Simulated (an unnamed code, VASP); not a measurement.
# NiO: VASP beside the unnamed code, part 2 of 3

Wanted: the spread between two codes on one cell, functional and k mesh. The cell is taken from a series of VASP runs on this material, whose earlier steps may have relaxed, scaled or displaced it; both programs get it as it stands.

VASP 6.6.1 and the unnamed code.

So far: The structure; the unnamed code: relaxation of cell and atoms, LDA, DFT+U.

## (3) VASP: relaxation of cell and atoms, LDA, DFT+U

Level of this step: LDA, DFT+U (Ni d 6.2 eV), spin-polarised from a ferromagnetic start (one magnetic atom a cell); plane waves and PAW (Ni, O) (VASP).

The same cell, functional (in two slightly different forms), mesh and smearing now go to VASP, with its own data sets and cutoff.

Lines of VASP's logs that name or quote its potential files are left out.

Contents of INCAR:

```
SYSTEM = NiO
PREC = Accurate
ENCUT = 520
EDIFF = 1E-07
NELM = 100
ISMEAR = 0
SIGMA = 0.03
LREAL = .FALSE.
ALGO = Normal
GGA = CA
NBANDS = 15
ISPIN = 2
MAGMOM = 1 0
LDAU = .TRUE.
LDAUTYPE = 2
LDAUL = 2 -1
LDAUU = 6.2 0
LDAUJ = 0 0
LDAUPRINT = 1
LASPH = .TRUE.
LMAXMIX = 4
LORBIT = 11
LWAVE = .FALSE.
LCHARG = .FALSE.
KPAR = 2
IBRION = 2
NSW = 50
ISIF = 3
EDIFFG = -0.002
```

Contents of POSCAR:

```
NiO
1.0
    0.0000000000      2.0298761379      2.0298761379
    2.0298761379      0.0000000000      2.0298761379
    2.0298761379      2.0298761379      0.0000000000
Ni O
1 1
Direct
    0.0000000000      0.0000000000      0.0000000000
    0.5000000000      0.5000000000      0.5000000000
```

Contents of KPOINTS:

```
Automatic mesh
0
Gamma
8 8 8
0 0 0
```

Potentials, in the order of the species: Ni and O (LDA family, release 64).

On the command line:

```
$ mpirun -np 2 vasp_std
```

Numbers of over 12 decimals in the logs are rounded to 6 here.

What it wrote:

```text
[banner, memory and clock lines left out]
running    2 mpi-ranks, on    1 nodes
 distrk:  each k-point on    1 cores,    2 groups
 distr:  one band on    1 cores,    1 groups

 POSCAR found type information on POSCAR NiO
 POSCAR found :  2 types and       2 ions
 LDA part: xc-table for (Slater(with rela. corr.)+CA(PZ))
 , standard interpolation
 POSCAR, INCAR and KPOINTS ok, starting setup
 FFT: planning ... GRIDC
 FFT: planning ... GRID_SOFT
 FFT: planning ... GRID
 WAVECAR not read
 entering main loop
       N       E                     dE             d eps       ncg     rms          rms(c)
DAV:   1     0.800140682400E+02    0.80014E+02   -0.76652E+03  1804   0.139E+03
DAV:   2    -0.690372988938E+01   -0.86918E+02   -0.77083E+02  1950   0.264E+02
DAV:   3    -0.110698580927E+02   -0.41661E+01   -0.40712E+01  1894   0.640E+01
DAV:   4    -0.111031902460E+02   -0.33332E-01   -0.33325E-01  2174   0.553E+00
DAV:   5    -0.111037385774E+02   -0.54833E-03   -0.54833E-03  2048   0.713E-01    0.188E+01
DAV:   6    -0.113967047343E+02   -0.29297E+00   -0.13050E+01  1919   0.788E+01    0.209E+01
DAV:   7    -0.114700847523E+02   -0.73380E-01   -0.11874E+00  2018   0.278E+01    0.109E+01
DAV:   8    -0.116178679925E+02   -0.14778E+00   -0.16589E-01  2092   0.503E+00    0.645E+00
DAV:   9    -0.116811897834E+02   -0.63322E-01   -0.50775E-02  2084   0.825E+00    0.585E-01
DAV:  10    -0.116865085786E+02   -0.53188E-02   -0.23994E-02  2076   0.220E+00    0.507E-01
DAV:  11    -0.116864672883E+02    0.41290E-04   -0.24211E-03  2133   0.114E+00    0.160E-01
DAV:  12    -0.116869076269E+02   -0.44034E-03   -0.32587E-04  1908   0.672E-01    0.601E-02
DAV:  13    -0.116869494885E+02   -0.41862E-04   -0.89214E-05  2390   0.188E-01    0.169E-02
DAV:  14    -0.116869523441E+02   -0.28556E-05   -0.16231E-05  1950   0.440E-02    0.389E-03
DAV:  15    -0.116869523786E+02   -0.34476E-07   -0.34974E-07  1892   0.113E-02
   1 F= -.11686952E+02 E0= -.11686952E+02  d E =-.116870E+02  mag=     2.0000
 curvature:   0.00 expect dE= 0.000E+00 dE for cont linesearch  0.000E+00
 trial: gam= 0.00000 g(F)=  0.190E-59 g(S)=  0.241E-05 ort = 0.000E+00 (trialstep = 0.100E+01)
 search vector abs. value=  0.241E-05
 bond charge predicted
       N       E                     dE             d eps       ncg     rms          rms(c)
DAV:   1    -0.116869769789E+02   -0.24635E-04   -0.30001E-04  1873   0.354E-01    0.376E-02
DAV:   2    -0.116869559676E+02    0.21011E-04   -0.44051E-05  2013   0.180E-01    0.262E-02
DAV:   3    -0.116869543597E+02    0.16079E-05   -0.29811E-06  1872   0.291E-02    0.174E-02
DAV:   4    -0.116869541490E+02    0.21075E-06   -0.27133E-07  1704   0.112E-02    0.567E-03
DAV:   5    -0.116869539628E+02    0.18615E-06   -0.90488E-08  1109   0.766E-03    0.233E-03
DAV:   6    -0.116869539470E+02    0.15782E-07   -0.12054E-07  1092   0.517E-03
   2 F= -.11686954E+02 E0= -.11686954E+02  d E =-.156843E-05  mag=     2.0000
 trial-energy change:   -0.000002  1 .order   -0.000001   -0.000002   -0.000000
 step:   1.0539(harm=  1.0539)  dis= 0.00000  next Energy=   -11.686954 (dE=-0.127E-05)
 reached required accuracy - stopping structural energy minimisation
```

OUTCAR, selected parts (step 3):

```text
ion  position               nearest neighbor table
   1  0.000  0.000  0.000-   2 2.03   2 2.03   2 2.03   2 2.03   2 2.03   2 2.03
   2  0.500  0.500  0.500-   1 2.03   1 2.03   1 2.03   1 2.03   1 2.03   1 2.03

  LATTYP: Found a face centered cubic cell.
 ALAT       =     4.0597522758

 Subroutine GETGRP returns: Found 48 space group operations
 (whereof 48 operations were pure point group operations)

The static configuration has the point symmetry O_h .

 Found     29 irreducible k-points:

   k-points           NKPTS =     29   k-points in BZ     NKDIM =     29   number of bands    NBANDS=     15

   dimension x,y,z NGX =    24 NGY =   24 NGZ =   24
   dimension x,y,z NGXF=    48 NGYF=   48 NGZF=   48

   ENCUT  =  520.0 eV  38.22 Ry    6.18 a.u.   5.34  5.34  5.34*2*pi/ulx,y,z

   NELECT =      16.0000    total number of electrons

 k-points in reciprocal lattice and weights: Automatic mesh
   0.00000000  0.00000000  0.00000000       0.002
   0.12500000  0.00000000  0.00000000       0.016
   0.25000000  0.00000000  0.00000000       0.016
   0.37500000  0.00000000  0.00000000       0.016
   0.50000000  0.00000000  0.00000000       0.008
   0.12500000  0.12500000  0.00000000       0.012
   0.25000000  0.12500000  0.00000000       0.047
   0.37500000  0.12500000  0.00000000       0.047
   0.50000000  0.12500000  0.00000000       0.047
[...]
-0.37500000  0.50000000  0.12500000       0.023
  -0.25000000  0.50000000  0.25000000       0.012

atom =   1  type =  1  l = 2

 onsite density matrix

spin component  1

  0.9864 -0.0000  0.0000  0.0000  0.0000
 -0.0000  0.9864  0.0000  0.0000  0.0000
  0.0000  0.0000  1.0551 -0.0000  0.0000
  0.0000  0.0000 -0.0000  0.9864 -0.0000
  0.0000  0.0000  0.0000 -0.0000  1.0551

spin component  2

  0.9847 -0.0000  0.0000  0.0000  0.0000
 -0.0000  0.9847 -0.0000  0.0000 -0.0000
  0.0000 -0.0000  0.1803 -0.0000 -0.0000
  0.0000  0.0000 -0.0000  0.9847  0.0000
  0.0000 -0.0000 -0.0000  0.0000  0.1803

 occupancies and eigenvectors

  o =  0.1803  v =  0.0000  0.0000  0.0000  0.0000  0.0000  0.0000  0.0000 -0.0225 -0.0000  0.9997      0.0000  0.0000  0.0000  0.0000  0.0000  0.0000  0.0000  0.0000  0.0000  0.0000
  o =  0.1803  v =  0.0000  0.0000  0.0000  0.0000  0.0000  0.0000  0.0000  0.9997 -0.0000  0.0225      0.0000  0.0000  0.0000  0.0000  0.0000  0.0000  0.0000  0.0000  0.0000  0.0000
  o =  0.9847  v =  0.0000  0.0000  0.0000  0.0000  0.0000  0.0000 -0.8513  0.0000  0.5246  0.0000      0.0000  0.0000  0.0000  0.0000  0.0000  0.0000  0.0000  0.0000  0.0000  0.0000
  o =  0.9847  v =  0.0000  0.0000  0.0000  0.0000  0.0000  0.0000  0.5246  0.0000  0.8513 -0.0000      0.0000  0.0000  0.0000  0.0000  0.0000  0.0000  0.0000  0.0000  0.0000  0.0000
  o =  0.9847  v =  0.0000  0.0000  0.0000  0.0000  0.0000  1.0000  0.0000  0.0000  0.0000  0.0000      0.0000  0.0000  0.0000  0.0000  0.0000  0.0000  0.0000  0.0000  0.0000  0.0000
  o =  0.9864  v =  0.0000  0.1169  0.0000  0.9931 -0.0000  0.0000  0.0000  0.0000  0.0000  0.0000      0.0000  0.0000  0.0000  0.0000  0.0000  0.0000  0.0000  0.0000  0.0000  0.0000
  o =  0.9864  v =  0.0000 -0.9931  0.0000  0.1169  0.0000  0.0000  0.0000  0.0000  0.0000  0.0000      0.0000  0.0000  0.0000  0.0000  0.0000  0.0000  0.0000  0.0000  0.0000  0.0000
  o =  0.9864  v =  1.0000  0.0000  0.0000  0.0000  0.0000  0.0000  0.0000  0.0000  0.0000  0.0000      0.0000  0.0000  0.0000  0.0000  0.0000  0.0000  0.0000  0.0000  0.0000  0.0000
  o =  1.0551  v =  0.0000  0.0000 -0.0920  0.0000  0.9958  0.0000  0.0000  0.0000  0.0000  0.0000      0.0000  0.0000  0.0000  0.0000  0.0000  0.0000  0.0000  0.0000  0.0000  0.0000
  o =  1.0551  v =  0.0000 -0.0000 -0.9958  0.0000 -0.0920  0.0000  0.0000  0.0000  0.0000  0.0000      0.0000  0.0000  0.0000  0.0000  0.0000  0.0000  0.0000  0.0000  0.0000  0.0000

 average (electrostatic) potential at core
       1 -83.1950       2 -67.8577

 E-fermi :   7.9983

 spin component 1
 k-point     1 :       0.0000    0.0000    0.0000
  band No.  band energies     occupation
    ...
      5       2.6289      1.00000
      6       2.6289      1.00000
      7       5.8657      1.00000
      8       5.8657      1.00000
      9       5.8657      1.00000
     10      11.0419      0.00000
     11      25.8964      0.00000
     12      25.8964      0.00000
     13      25.8964      0.00000
     14      26.8312      0.00000
    ...

 k-point     2 :       0.1250    0.0000    0.0000
  band No.  band energies     occupation
    ...
      5       2.6903      1.00000
      6       2.6903      1.00000
      7       5.1621      1.00000
      8       6.2414      1.00000
      9       6.2414      1.00000
     10      12.0508      0.00000
     11      23.0670      0.00000
     12      25.8636      0.00000
     13      25.8636      0.00000
     14      29.3230      0.00000
    ...

 k-point     3 :       0.2500    0.0000    0.0000
  band No.  band energies     occupation
    ...
      5       2.9264      1.00000
      6       2.9264      1.00000
      7       4.5638      1.00000
      8       6.9728      1.00000
      9       6.9728      1.00000
     10      13.7102      0.00000
     11      20.6541      0.00000
     12      24.9100      0.00000
     13      24.9100      0.00000
     14      29.6181      0.00000
    ...

 k-point     4 :       0.3750    0.0000    0.0000
  band No.  band energies     occupation
    ...
      5       3.1961      1.00000
      6       3.1961      1.00000
      7       4.5897      1.00000
      8       7.5738      1.00000
      9       7.5738      1.00000
     10      14.5473      0.00000
     11      19.6063      0.00000
     12      23.6451      0.00000
     13      23.6451      0.00000
     14      29.4702      0.00000
    ...

 k-point     5 :       0.5000    0.0000    0.0000
  band No.  band energies     occupation
    ...
      5       3.3127      1.00000
      6       3.3127      1.00000
      7       4.6783      1.00000
      8       7.8007      1.00000
      9       7.8007      1.00000
     10      14.5772      0.00000
     11      19.5465      0.00000
     12      23.1423      0.00000
     13      23.1423      0.00000
     14      29.4846      0.00000
    ...

 k-point     6 :       0.1250    0.1250    0.0000
  band No.  band energies     occupation
    ...
      5       2.5951      1.00000
      6       2.5951      1.00000
      7       5.6763      1.00000
      8       5.8861      1.00000
      9       5.8861      1.00000
     10      12.4207      0.00000
     11      23.0058      0.00000
     12      25.5786      0.00000
     13      25.5786      0.00000
     14      26.8124      0.00000
    ...

  Total        0.0002955      0.0002955      0.0002955      0.0000000      0.0000000     -0.0000000
  in kB        0.0282929      0.0282929      0.0282929      0.0000000      0.0000000     -0.0000000
  external PRESSURE =       0.0282929 kB  Pullay stress =       0.0000000 kB

  energy-cutoff  :      520.00
  volume of cell :       16.73
      direct lattice vectors                 reciprocal lattice vectors
    -0.000000000  2.030158929  2.030158929    -0.246286137  0.246286137  0.246286137
     2.030158929 -0.000000000  2.030158929     0.246286137 -0.246286137  0.246286137
     2.030158929  2.030158929 -0.000000000     0.246286137  0.246286137 -0.246286137

 POSITION                                       TOTAL-FORCE (eV/Angst)
 -----------------------------------------------------------------------------------
      2.03016      4.06032      2.03016         0.000000     -0.000000     -0.000000
      2.03016      2.03016      2.03016         0.000000      0.000000      0.000000
 -----------------------------------------------------------------------------------
    total drift:                               -0.000000     -0.000000      0.000000

  FREE ENERGIE OF THE ION-ELECTRON SYSTEM (eV)
  ---------------------------------------------------
  free  energy   TOTEN  =       -11.6869539470 eV

  energy  without entropy=      -11.6869539470  energy(sigma->0) =      -11.68695395

 reached required accuracy - stopping structural energy minimisation

 total charge
# of ion       s       p       d       tot
------------------------------------------
    1        0.376   0.503   8.350   9.229
    2        1.534   3.499   0.000   5.032
--------------------------------------------------
tot          1.910   4.002   8.350  14.261

 magnetization (x)
# of ion       s       p       d       tot
------------------------------------------
    1        0.010   0.016   1.751   1.777
    2        0.022   0.196   0.000   0.218
--------------------------------------------------
tot          0.032   0.212   1.751   1.995

[... 6 further parts left out ...]
```

CONTCAR:

```
NiO
   1.00000000000000
    -0.0000000000000000    2.0301589289301556    2.0301589289301556
     2.0301589289301556   -0.0000000000000000    2.0301589289301556
     2.0301589289301556    2.0301589289301556   -0.0000000000000000
  Ni              O
     1     1
Direct
     1.0000000000000000    0.0000000000000000    1.0000000000000000
     0.5000000000000000    0.5000000000000000    0.5000000000000000
```

The cell holds one magnetic atom, so no antiferromagnetic order fits into it.

## (4) Side by side

Known differences besides the potentials themselves: U acts on the PAW sphere in VASP and on atomic orbitals in the unnamed code, so only states and trends compare; the two LDA forms differ slightly; both relaxations stop at a tolerance, which leaves soft axes loose, and VASP keeps its plane-wave basis; the data sets hold 24 valence electrons in the unnamed code (default PAW (the set named soft_2) files) and 16 in VASP; the cutoff is 420 eV in the unnamed code and 520 eV in VASP; VASP's log shows a relativistic correction to its local exchange, the unnamed code's none; the unnamed code adds a Pulay correction to the stress that steers its cell, VASP none; site moments are counted in spheres of each program's own size. Total energies have different zeros and are not compared.

The two programs side by side:

| quantity | unnamed code | VASP | difference |
| --- | --- | --- | --- |
| volume (Å³) | 17.77 | 16.73 | +6.20 % |
| edge a after relaxation, in the typed setting (Å) | 2.929 | 2.871 | +2.02 % |
| total moment (μB) | 2.00 | 2.00 | 0.00 |
| moment on Ni1 (μB) | 1.68 | 1.78 | -0.10 |
| moment on O2 (μB) | 0.24 | 0.22 | +0.03 |

The walks stopped with 0.04 GPa left in the unnamed code and 0.00 GPa in VASP; each walk ends within a tolerance, so the volume difference is uncertain by about these residues over the bulk modulus, most in soft cells.

[end of part 2 of 3]

[Lines on the potential files, build, host, timing and source positions are cut from VASP's logs without a mark.]

[Logs are printed without paths, hosts, clocks, repeated set-up lines and the standing remarks that a program may print on its own settings, such as how far it seeks lower states.]

[Hosts, paths, dates, database ids (printed as entryN), source tags and the programs' standing remarks are cut or masked in the printed files.]
